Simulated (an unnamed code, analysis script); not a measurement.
# From E(q) to J by hand: GdPd3

Spin spirals of GdPd3 were computed at several wavevectors. Derive the leading couplings by hand from a few of them, and predict one that is withheld.

Calculated with the unnamed code; PBE, PAW (library files).

The database entry behind the starting cell differs from later determinations by our own check (about 0.3 % short), so it need not match the best structure at ambient conditions.

### 1. The structure

Symmetry: Pm-3m, No. 221, cubic system. Conventional cell: a = 4.080 Å, b = 4.080 Å, c = 4.080 Å, α = 90.00°, β = 90.00°, γ = 90.00°. Nearest to Gd lie 12 Pd at 2.88 Å. Nearest to Pd lie 4 Gd at 2.88 Å and 8 Pd at 2.88 Å. Farther neighbours are not listed.

### 2. One of the runs

Input file input.yaml:

```yaml
crystal:
  lattice:
    - [4.08, 0.0, 0.0]
    - [0.0, 4.08, 0.0]
    - [0.0, 0.0, 4.08]
  atoms:
    - { symbol: Gd, position: [0.0, 0.0, 0.0], spin: 6.93, spin_axis: [1.0, 0.0, 0.0] }
    - { symbol: Pd, position: [0.0, 0.5, 0.5] }
    - { symbol: Pd, position: [0.5, 0.0, 0.5] }
    - { symbol: Pd, position: [0.5, 0.5, 0.0] }
kpoints:
  mp_grid: { grid: [12, 12, 12] }
hamiltonian:
  xc: pbe
scf:
  occupations: { method: fermi_dirac, width: 0.05 }
  max_iter: 120
  convergence: { dr2_threshold: 1.0e-08 }
basis:
  ecutwfc: 420.0
magnetization:
  noncollinear: true
  spin_spiral: { q: [0.5, 0.5, 0.5] }
checkpoint:
  read: start
```

The run is started by

```bash
$ dft run input.yaml --threads 1 --pin off --max-ram 4096MiB --backend cpu --events-out ev --progress --plain --runs-dir out
```

Numbers of over 12 decimals in the logs are rounded to 6 here.

What it wrote:

```text
Warning: checkpoint.read: spin treatment differs: saved collinear, current noncollinear; the saved charge density seeds this run and the saved magnetisation is carried along the axis that this deck's starting moments share; the saved density holds an absolute magnetisation of 7.1e0 μB; saved orbitals and DFT+U occupations are not carried; the saved PAW projector densities are carried along that axis
[...]
E_nonlocal   = 940.051265
  E_hartree    = 2957.548329
  E_xc         = -743.801252
  E_vxc        = -893.786963  (∫ρ·V_xc dr)
  E_paw        = -17702.282939  (= ΣΔE_a)
  E_vpaw       = -1096.591346  (= ΣTr[D̂ρ^β])
  E_aug_tail   = 0.000555  (compensation charges beyond the density's cutoff)
  E_ewald      = -10485.591104
  E_smearing   = -0.015896  (= −TS)
  E_closure    = 0.000000  (closes the sum)
  Σ components = -30254.075424   (vs F -30254.075424, Δ=0.00e0)
[key lines of the parts left out:]
SCF converged after 7 iterations
Magnetization: |M| = 6.4987 μB,  M = (+6.4987, -0.0000, +0.0000) μB
Free energy (F): -30254.075424 eV
Fermi energy:    18.853008 eV
```

It took 7 min on 1 thread of Arm Neoverse V1, shared host; peak memory 1.8 GiB.

### 3. The energies

All runs are this input with another q; energies count from q = 0, for the one Gd atom of the cell, with the moments at 90° to the axis. The moment in the atom's sphere stays within 1 % of 6.93 μB.

| q (reciprocal lattice) | E(q) − E(0) (meV) |
| --- | --- |
| (0, 0.333, 0) | -0.29 |
| (0, 0.5, 0) | -0.52 |
| (0.333, 0.5, 0) | -2.20 |
| (0.5, 0.5, 0) | -2.63 |
| (0.333, 0.333, 0) | -1.78 |
| (0.167, 0.167, 0) | -0.35 |
| (0.167, 0.167, 0.167) | ? |
| (0.333, 0.333, 0.333) | -3.86 |
| (0.5, 0.5, 0.5) | -4.05 |

Wanted: the energy at q = (0.167, 0.167, 0.167).

### 4. The model

With E = −Σ J_ij e_i·e_j over ordered pairs of unit vectors, a spiral of cone angle θ has e_i·e_j = cos²θ + sin²θ cos(2π q·n) for atoms a lattice vector n apart. So E(q) − E(0) = sin²θ Σ_shells J_s c_s(q), with c_s(q) = Σ_n [1 − cos(2π q·n)] over the vectors of shell s; here sin²θ = 1.

The nearest 3 shells of Gd: 6 atoms at 4.08 Å, 12 atoms at 5.77 Å and 8 atoms at 7.07 Å.

| q | c_1 | c_2 | c_3 |
| --- | --- | --- | --- |
| (0, 0.333, 0) | 3 | 12 | 12 |
| (0, 0.5, 0) | 4 | 16 | 16 |
| (0.333, 0.5, 0) | 7 | 16 | 4 |
| (0.5, 0.5, 0) | 8 | 16 | 0 |
| (0.333, 0.333, 0) | 6 | 15 | 6 |
| (0.167, 0.167, 0) | 2 | 7 | 6 |
| (0.167, 0.167, 0.167) | 3 | 9 | 7 |
| (0.333, 0.333, 0.333) | 9 | 9 | 9 |
| (0.5, 0.5, 0.5) | 12 | 0 | 16 |

### 5. Solving for the couplings

3 wavevectors fix 3 couplings:

- 3 J_1 + 12 J_2 + 12 J_3 = -0.29 meV, at q = (0, 0.333, 0)
- 6 J_1 + 15 J_2 + 6 J_3 = -1.78 meV, at q = (0.333, 0.333, 0)
- 12 J_1 + 0 J_2 + 16 J_3 = -4.05 meV, at q = (0.5, 0.5, 0.5)

The solution is J_1 = -0.411 meV, J_2 = 0.0236 meV and J_3 = 0.0548 meV. The other points test it:

| q | from the model (meV) | computed (meV) |
| --- | --- | --- |
| (0, 0.5, 0) | -0.39 | -0.52 |
| (0.333, 0.5, 0) | -2.28 | -2.20 |
| (0.5, 0.5, 0) | -2.91 | -2.63 |
| (0.167, 0.167, 0) | -0.33 | -0.35 |
| (0.333, 0.333, 0.333) | -2.99 | -3.86 |

At the withheld point, 3 × (-0.411) + 9 × (0.0236) + 7 × (0.0548) = -0.635 meV.

### 6. An ordering temperature

In mean field, classical unit spins order at k_BT = (2/3) J(q*), where J(q) = J(0) − Σ J_s c_s(q) and q* makes it largest. Here J(0) = 6 × (-0.411) + 12 × (0.0236) + 8 × (0.0548) = -1.74 meV. On a grid of twelfths the sum Σ J_s c_s is lowest, -4.05 meV, at q* = (0.5, 0.5, 0.5) (or a point equivalent to it), so J(q*) = 2.309 meV. T = 2 × 2.309 / (3 × 0.08617) = 17.9 K.

### 7. Results

| Item | Value |
| --- | --- |
| predicted at the withheld point | -0.635 meV |
| computed there | -0.510 meV |
| J_1 | -0.411 meV |
| J_2 | 0.0236 meV |
| J_3 | 0.0548 meV |
| mean-field temperature by hand | 17.9 K |

What this shows: The model predicts -0.635 meV at the withheld point, and the run gave -0.510 meV, a miss of 3.1 % of the energy range. The points that fix the couplings were chosen among well-conditioned sets, weighing the miss at the visible test points against simple coefficients; there 3 shells miss by up to 0.87 meV, 21 % of the range. That is too much: this solution does not describe the spirals, and its couplings and temperature are no more than a scale. A least-squares fit of 4 shells to the points with a result, r.m.s. miss 0.25 meV, gives J_1 = -0.418, J_2 = 0.0386 and J_3 = 0.0466 meV and 18.5 K. Mean field leaves out fluctuations and runs high. No spin–orbit coupling is included. Energies are free energies at a smearing of 0.05 eV, and with partly filled levels differences shift, at times strongly, as the smearing goes to zero.

[Logs and program files are shortened in this print: banners, set-up blocks, solver, clock and traceback lines can be left out without a mark of their own.]

[Logs are printed without paths, hosts, clocks, repeated set-up lines and the standing remarks that a program may print on its own settings, such as how far it seeks lower states.]

[Hosts, paths, dates, database ids (printed as entryN), source tags and the programs' standing remarks are cut or masked in the printed files.]
